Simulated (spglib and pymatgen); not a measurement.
Simulated powder pattern, Cu Kα, λ = 1.54184 Å (kinematic, ideal powder, no thermal factors, no anomalous dispersion; the 14 strongest lines at most, above 1 %, up to 2θ = 90°):

| 2θ (°) | I/Imax (%) |
|---|---|
| 11.22 | 28 |
| 15.89 | 8.8 |
| 19.49 | 38 |
| 22.55 | 18 |
| 29.97 | 28 |
| 34.10 | 100 |
| 37.83 | 8.5 |
| 39.58 | 13 |
| 49.00 | 11 |
| 50.43 | 22 |
| 58.51 | 11 |
| 61.04 | 25 |
| 69.49 | 8.1 |
| 86.34 | 13 |

### Question
To which candidate does the pattern belong?
(A) TmMg3, Fm-3m (No. 225), a = b = c = 7.2406 Å, α = β = γ = 90.00°
(B) Tm5Mg24, I-43m (No. 217), a = b = c = 11.1547 Å, α = β = γ = 90.00°
(C) MgSe, F-43m (No. 216), a = b = c = 5.9379 Å, α = β = γ = 90.00°
(D) Tm2Zn17, R-3m, hexagonal axes (No. 166), a = b = 8.8236 Å, c = 12.9121 Å, α = β = 90.00°, γ = 120.00°

### Answer
B, Tm5Mg24, I-43m (No. 217), a = b = c = 11.1547 Å, α = β = γ = 90.00°

Other candidates: MgSe, DFT-relaxed, Materials Project mp-13031; TmMg3, DFT-relaxed, Materials Project mp-1187610; Tm2Zn17, DFT-relaxed, Materials Project mp-30714.

Coordinates from mp-1993 of the Materials Project (computed, not measured). Worked out with spglib and pymatgen to 0.01 Å.
